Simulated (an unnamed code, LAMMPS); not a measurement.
# Which site? a vacancy of O in glassy 78SiO2-6Li2O-6CaO-6SrO-3SnO2 (mol %) (92 atoms), part 3 of 3

Aim: make a vacancy of O at several sites of glassy 78SiO2-6Li2O-6CaO-6SrO-3SnO2 (mol %) (92 atoms), relax each, and compare their energies.

unnamed code; Kohn-Sham DFT, PBE, PAW (set soft_2), plane waves.

The cell: 25 Si, 4 Li, 2 Ca, 2 Sr, 1 Sn and 58 O. The quench rate of 10 K/ps is many orders above laboratory rates. The starting topology of bonds comes from the classical model. Only the Γ point is sampled, in a cell whose shortest periodic width is 11 Å.

So far. Step 7 (Vacancy of O, site O72): The relaxation converged after 15 steps, 0.745 eV below its start, with a largest force component of 0.042 eV/Å.

**8. Vacancy of O, site O87**

The site has 2 bonded neighbours (Si2) at 1.62 Å on average. 

The input, input.yaml:

```yaml
crystal:
  lattice:
    - [10.78874, 0.0, 0.0]
    - [0.0, 10.78874, 0.0]
    - [0.0, 0.0, 10.78874]
  atoms:
    [... atom lines 1 to 83 left out ...]
    - { symbol: O, position: [0.36151, 0.96075, 0.94306] }
    - { symbol: O, position: [0.53363, 0.88023, 0.10931] }
    - { symbol: O, position: [0.94466, 0.09515, 0.07156] }
    - { symbol: O, position: [0.29531, 0.26211, 0.76245] }
    - { symbol: O, position: [0.1185, 0.83582, 0.49287] }
    - { symbol: O, position: [0.89738, 0.24651, 0.59061] }
    - { symbol: O, position: [0.10276, 0.84902, 0.18715] }
    [... atom lines 91 to 91 left out ...]
magnetization:
  spin_polarized: true
kpoints:
  mp_grid: { grid: [1, 1, 1] }
hamiltonian:
  xc: pbe
scf:
  occupations: { method: fermi_dirac, width: 0.025 }
  lower_state_search: "off"
output:
  forces: true
  eigenvalues: true
relax:
  f_tol: 0.05
  max_steps: 90
```

On the command line:

```bash
dft run input.yaml --threads 4 --pin off --max-ram 8192MiB --backend cpu --events-out ev --progress --plain --runs-dir out
```

Numbers of over 12 decimals in the logs are rounded to 6 here.

Log:

```text
[...]
Crystal: 91 atoms, lattice volume = 1255.776 Å³
Basis set: ecut = 420 eV, 24573 PW (Γ), exchange–correlation on 150×150×150 points (8 copies of the dense FFT grid, shifted against one another)
Bands: 346, of which v1, the nominal top of the filled ones, is band 254 counted from 1 (253 counted from 0)
Symmetry: 1 space group operations
[...]
k-points: 1
[...]
Starting moments: Σ|m| = 1.2 μB on 2 of 91 sites
[...]
SCF iter   1: F=—  HF=-65959.179247 eV  |F-HF|=—  |Δ(HF+E_count)|=         —  Δρ=5.43e-2 (↑5.43e-2 ↓5.41e-2)  dr2=2.27e2  dr2_m=6.59e-2  M=0.000 μB ∫|m|=0.236 μB  β_m=0.30  ethr=3.10e-3  ⟨swp⟩=9.0  Hψ=3812  notcnv=0  defer=136
[...]
SCF iter   3: F=—  HF=-65906.831744 eV  |F-HF|=—  |Δ(HF+E_count)|=    1.17e1  Δρ=1.53e-2 (↑1.52e-2 ↓1.53e-2)  dr2=1.44e1  dr2_m=1.66e-2  M=0.000 μB ∫|m|=0.151 μB  β_m=0.30  ethr=3.10e-3  ⟨swp⟩=3.0  Hψ=1313  notcnv=0  defer=174
[...]
SCF iter   7: F=—  HF=-65902.905251 eV  |F-HF|=—  |Δ(HF+E_count)|=   1.92e-2  Δρ=6.57e-4 (↑6.25e-4 ↓6.57e-4)  dr2=1.29e-2  dr2_m=1.37e-3  M=0.000 μB ∫|m|=0.052 μB  β_m=0.30  ethr=1.34e-5  ⟨swp⟩=2.0  Hψ=1304  notcnv=0  defer=174
[...]
SCF iter  12: F=-65902.915681 eV  HF=-65902.915685 eV  |F-HF|=4.43e-6  |Δ(HF+E_count)|=   1.23e-7  Δρ=1.21e-5 (↑1.21e-5 ↓1.16e-5)  dr2=6.23e-6  dr2_m=1.61e-7  M=0.000 μB ∫|m|=0.001 μB  ethr=4.42e-9  ⟨swp⟩=4.0  Hψ=2268  notcnv=0
[...]
SCF 1 converged in 12 iterations: F = -65902.915681 eV  dr2 = 6.23e-6
[...]
relax step   1: F+E_penalty+E_count = -65902.91568090 eV  Δ(F+E_penalty+E_count) = +0.000e0 eV  max|allowed force component| = 2.756e0 eV/Å  Δτ_max = 0.0000 Å  (12 SCF iters, dr2 threshold 6.25e-5 eV, accepted)
[... from here on, the SCF cycles and remarks between the steps are left out ...]
relax step   2: F+E_penalty+E_count = -65903.61177650 eV  Δ(F+E_penalty+E_count) = -6.961e-1 eV  max|allowed force component| = 1.451e0 eV/Å  Δτ_max = 0.1960 Å  (6 SCF iters, dr2 threshold 1.00e-4 eV, accepted)
relax step   3: F+E_penalty+E_count = -65903.89775784 eV  Δ(F+E_penalty+E_count) = -2.860e-1 eV  max|allowed force component| = 6.783e-1 eV/Å  Δτ_max = 0.1999 Å  (6 SCF iters, dr2 threshold 1.00e-4 eV, accepted)
relax step   4: F+E_penalty+E_count = -65903.95975312 eV  Δ(F+E_penalty+E_count) = -6.200e-2 eV  max|allowed force component| = 3.453e-1 eV/Å  Δτ_max = 0.0776 Å  (5 SCF iters, dr2 threshold 1.00e-4 eV, accepted)
relax step   5: F+E_penalty+E_count = -65903.99670335 eV  Δ(F+E_penalty+E_count) = -3.695e-2 eV  max|allowed force component| = 2.649e-1 eV/Å  Δτ_max = 0.0639 Å  (6 SCF iters, dr2 threshold 2.60e-5 eV, accepted)
relax step   6: F+E_penalty+E_count = -65904.01517990 eV  Δ(F+E_penalty+E_count) = -1.848e-2 eV  max|allowed force component| = 2.700e-1 eV/Å  Δτ_max = 0.0313 Å  (6 SCF iters, dr2 threshold 1.82e-5 eV, accepted)
relax step   7: F+E_penalty+E_count = -65904.03440800 eV  Δ(F+E_penalty+E_count) = -1.923e-2 eV  max|allowed force component| = 2.206e-1 eV/Å  Δτ_max = 0.0431 Å  (5 SCF iters, dr2 threshold 4.29e-5 eV, accepted)
relax step   8: F+E_penalty+E_count = -65904.04975172 eV  Δ(F+E_penalty+E_count) = -1.534e-2 eV  max|allowed force component| = 1.259e-1 eV/Å  Δτ_max = 0.0527 Å  (6 SCF iters, dr2 threshold 3.25e-5 eV, accepted)
relax step   9: F+E_penalty+E_count = -65904.05978991 eV  Δ(F+E_penalty+E_count) = -1.004e-2 eV  max|allowed force component| = 1.429e-1 eV/Å  Δτ_max = 0.0465 Å  (6 SCF iters, dr2 threshold 5.16e-6 eV, accepted)
relax step  10: F+E_penalty+E_count = -65904.06872163 eV  Δ(F+E_penalty+E_count) = -8.932e-3 eV  max|allowed force component| = 9.462e-2 eV/Å  Δτ_max = 0.0284 Å  (6 SCF iters, dr2 threshold 6.65e-6 eV, accepted)
relax step  11: F+E_penalty+E_count = -65904.07538501 eV  Δ(F+E_penalty+E_count) = -6.663e-3 eV  max|allowed force component| = 5.874e-2 eV/Å  Δτ_max = 0.0282 Å  (6 SCF iters, dr2 threshold 3.93e-6 eV, accepted)
relax step  12: F+E_penalty+E_count = -65904.07930367 eV  Δ(F+E_penalty+E_count) = -3.919e-3 eV  max|allowed force component| = 6.034e-2 eV/Å  Δτ_max = 0.0363 Å  (9 SCF iters, accepted)
relax step  13: F+E_penalty+E_count = -65904.08194445 eV  Δ(F+E_penalty+E_count) = -2.641e-3 eV  max|allowed force component| = 4.730e-2 eV/Å  Δτ_max = 0.0241 Å  (8 SCF iters, accepted)
SCF converged after 8 iterations
Magnetization: 0.0000 μB (254.0000 up, 254.0000 down)
Absolute magnetization: 0.0000 μB (∫|ρ↑−ρ↓|, with the PAW one-centre terms)
[...]
Per-site moments (μB) at R_I (Å): [(-5.776897019480789e-10, 0.664094), (1.8499247868199988e-11, 0.656539), (-1.423540381215327e-10, 0.666096), (-1.2671921636804545e-10, 0.655127), (1.6852549464139984e-10, [...]
Free energy (F): -65904.081944 eV
[...]
Internal energy: -65904.081944 eV  (E = F + TS)
E sigma→0 (E₀):  -65904.081944 eV
Fermi energy:    5.351803 eV
[...]
Σ components = -65904.081944   (vs F -65904.081944, Δ=0.00e0)
--- Forces (eV/Å), atoms counted from 1 ---
  atom   1  Si     0.00889471    -0.01927432    -0.00989630
  atom   2  Si    -0.00216335     0.02424858     0.00752005
  atom   3  Si    -0.00077391     0.00673617     0.02053827
  atom   4  Si     0.00847073    -0.01220336    -0.00605621
[...]
atom  91  O      0.00927584    -0.01026266    -0.00717823
  max |Σ_I F_I| component: 5.04e-5 eV/Å
--- Band table (eV) ---
[...]
--- Relaxed structure (13 steps of the walk, 13 accepted, 0 SCFs on fresh bases) ---
  F+E_penalty+E_count = -65904.08194445 eV   max|allowed force component| = 4.730e-2 eV/Å
  atoms:
    - { symbol: Si, position: [0.920429, 0.157120, 0.474144] }
    - { symbol: Si, position: [0.724970, 0.254120, 0.280141] }
    - { symbol: Si, position: [0.564556, 0.179362, 0.061203] }
    - { symbol: Si, position: [0.857181, 0.679434, 0.484698] }
[...]
- { symbol: O, position: [0.594601, 0.858610, 0.552107] }
```

Wall time 5.4 min (4 threads of Arm Neoverse V2, shared host); peak memory 2.5 GiB; 21 min of CPU time.

The relaxation converged after 13 steps, 1.17 eV below its start, with a largest force component of 0.047 eV/Å.

The surroundings of the place of the removed atom, after relaxation: 15 atoms, nearest first, with positions taken from that point. Atoms keep their numbers of the cell before the removal, where the removed atom was number 87.

```
atom      x      y      z  distance (Å)  bonds
Si17  -0.38  -1.09  -0.31          1.19      4
Si20   0.03   1.34  -0.32          1.38      4
 O88  -0.63  -1.70   1.21          2.17      3
 O44   0.78  -2.01  -0.99          2.37      2
 O60  -1.53   1.79  -0.76          2.48      2
 O46   0.48   2.24   1.00          2.50      3
 O42  -1.67  -1.49  -1.29          2.59      2
 O76   0.98   1.94  -1.56          2.67      2
 O54   2.46   0.91   0.61          2.69      2
Sn34  -1.85  -0.80   2.56          3.26      5
 O62  -2.26   1.16   2.18          3.35      3
Si10   2.04   2.03   1.91          3.46      5
 O78   3.24  -1.23  -0.68          3.54      2
Si25   2.29  -2.27  -1.48          3.55      4
 O53   1.53   0.99   3.06          3.57      2
```

The column of bonds counts only the pairs O-Si within 2.16 Å, O-Li within 2.43 Å, O-Ca within 2.83 Å, O-Sr within 3.05 Å, O-Sn within 2.52 Å, Si-Si within 2.51 Å; other neighbours, such as metal atoms beside each other in a compound, aren't counted, and periodic images can show an atom twice.

The largest move is 0.49 Å, by O88.

**9. Vacancy of O, site O75**

The site has 3 bonded neighbours (LiSiSn) at 1.90 Å on average. 

Input and log are left out; they have the form of those shown for this kind of step.

It took 4.9 min on 4 threads of Arm Neoverse V2, shared host; peak memory 2.6 GiB; 19 min of CPU time.

The relaxation converged after 11 steps, 0.347 eV below its start, with a largest force component of 0.044 eV/Å.

**10. Vacancy of O, site O37**

The site has 2 bonded neighbours (Si2) at 1.65 Å on average. 

Input and log are left out; they have the form of those shown for this kind of step.

Wall time 4.9 min (4 threads of Arm Neoverse V2, shared host); peak memory 2.5 GiB.

The relaxation converged after 12 steps, 0.854 eV below its start, with a largest force component of 0.045 eV/Å.

**11. The sites compared**

All these cells hold the same atoms, so their energies can be compared with no chemical potential.

| site | neighbours | mean distance (Å) | atoms within 6 Å | energy over the best site (eV) | before relaxation (eV) | gain on relaxing (eV) |
| --- | --- | --- | --- | --- | --- | --- |
| O35 | Si2 | 1.66 | 64 | 0.00 | 0.59 | 1.30 |
| O75 | LiSiSn | 1.90 | 60 | 0.36 | 0.00 | 0.35 |
| O87 | Si2 | 1.62 | 61 | 0.43 | 0.89 | 1.17 |
| O72 | Si2 | 1.65 | 68 | 0.71 | 0.75 | 0.74 |
| O37 | Si2 | 1.65 | 64 | 0.78 | 0.92 | 0.85 |
| O84 | Li3Si | 1.93 | 65 | 0.83 | 0.53 | 0.41 |

Neighbours are those of the relaxed host within 2.16 Å (O-Si), 2.38 Å (O-Li), 2.83 Å (O-Ca), 3.05 Å (O-Sr), 2.52 Å (O-Sn); other pairs aren't counted.

**12. What came out**

The cheapest site is O35 (2 neighbours, Si2); the dearest, O84 (4 neighbours, Li3Si), costs 0.83 eV more. By coordination the energies over the best site are 0.00 to 0.78 eV with 2 neighbours, 0.36 eV with 3 neighbours and 0.83 eV with 4 neighbours. The chemistry differs between sites, which can decide the order more than coordination does: at O35 Si moved to within 1.0 Å of the empty place. Relaxation changes the order: the best site before relaxing was O75.

Caveats: Defects are neutral and interact with their images. The reference ran with fixed occupations, but 6 of the 6 defect cells with fermi-dirac smearing of 0.025 eV, spin polarised. In a disordered cell the relaxation can also rearrange atoms far from the site. In the spin-polarised runs the search for a state of lower energy was switched off. Only 6 of the 58 O sites were tried; unless symmetry makes the others alike to these, a cheaper one may exist.

The DFT runs together took 38 min of wall time.

[Logs are printed without paths, hosts, clocks, repeated set-up lines and the standing remarks that a program may print on its own settings, such as how far it seeks lower states.]

[Hosts, paths, dates, database ids (printed as entryN), source tags and the programs' standing remarks are cut or masked in the printed files.]
